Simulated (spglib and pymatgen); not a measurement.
Space group Imma (No. 74); a = 7.242 Å, b = 7.572 Å, c = 10.502 Å, α = 90.00°, β = 90.00°, γ = 90.00°

```tsv
atom	site	symmetry	x	y	z
Sm	4d	.2/m.	0.2500	0.2500	0.7500
Sm	4b	2/m..	0.0000	0.0000	0.5000
Mn	4c	.2/m.	0.2500	0.2500	0.2500
Sb	4a	2/m..	0.0000	0.0000	0.0000
O	4e	mm2	0.0000	0.2500	0.6223
O	4e	mm2	0.0000	0.7500	0.0755
O	4e	mm2	0.0000	0.2500	0.3289
O	16j	1	0.2044	0.0341	0.1251
```

Q: How many optical modes are there at Γ, of which symmetry, and which show in IR and Raman spectra?

A: Point group mmm, 22 atoms in the primitive cell, 66 modes. Γ = 6Ag + 3B1g + 6B2g + 6B3g + 7Au + 14B1u + 12B2u + 12B3u. Acoustic: B1u + B2u + B3u. IR active: 13B1u + 11B2u + 11B3u. Raman active: 6Ag + 3B1g + 6B2g + 6B3g. Silent: 7Au. (Labels as in phonopy's character tables, standard setting.)

Coordinates from mp-1219206 of the Materials Project (computed, not measured). Worked out with spglib and pymatgen to 0.01 Å.
